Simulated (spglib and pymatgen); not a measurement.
LaOsN3: one structure

```yaml
crystal:
  lattice:
    - [5.67016, 0.00000, 0.00000]
    - [0.00000, 3.67947, 0.00000]
    - [0.00000, 0.00000, 6.71105]
  atoms:
    - { symbol: La, position: [0.75000, 0.50000, 0.71176] }
    - { symbol: La, position: [0.25000, 0.50000, 0.28824] }
    - { symbol: Os, position: [0.75000, 0.00000, 0.30682] }
    - { symbol: Os, position: [0.25000, 0.00000, 0.69318] }
    - { symbol: N, position: [0.00704, 0.00000, 0.90519] }
    - { symbol: N, position: [0.99296, 0.00000, 0.09481] }
    - { symbol: N, position: [0.49296, 0.00000, 0.90519] }
    - { symbol: N, position: [0.50704, 0.00000, 0.09481] }
    - { symbol: N, position: [0.50000, 0.00000, 0.50000] }
    - { symbol: N, position: [0.00000, 0.00000, 0.50000] }
```

Task: Give the reciprocal lattice vectors (with 2π) and the volume of the Brillouin zone.

Result: rows in 1/Å:
```
1.1081  0.0000  0.0000
0.0000  1.7076  0.0000
0.0000  0.0000  0.9362
```

Zone volume 1.772 Å⁻³.

Task: Reduce the Γ-centred 4×6×4 Monkhorst–Pack mesh by symmetry and time reversal: how many points are left?

Result: 36 of 96.

Coordinates from mp-989621 of the Materials Project (computed, not measured). Analysis: spglib and pymatgen, 0.01 Å.
